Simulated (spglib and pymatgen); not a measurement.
```
CELL_PARAMETERS angstrom
      2.97701    -4.08653     0.00000
      2.97701     4.08653     0.00000
      0.00000     0.00000     2.85244
ATOMIC_POSITIONS crystal
  Ni 0.50000 0.00000 0.50000
  Ni 0.00000 0.50000 0.50000
  Ni 0.00000 0.00000 0.00000
  O  0.79372 0.79372 0.50000
  O  0.20628 0.20628 0.50000
  O  0.22772 0.77228 0.00000
  O  0.77228 0.22772 0.00000
```

Question: Give the reciprocal lattice vectors (with 2π) and the volume of the Brillouin zone.

Answer: rows in 1/Å:
```
 1.0553  -0.7688   0.0000
 1.0553   0.7688   0.0000
 0.0000   0.0000   2.2027
```

Zone volume 3.574 Å⁻³.

Question: Reduce the Γ-centred 10×10×16 Monkhorst–Pack mesh by symmetry and time reversal: how many points are left?

Answer: 279 of 1600.

Coordinates from mp-656887 of the Materials Project (computed, not measured). Worked out with spglib and pymatgen to 0.01 Å.
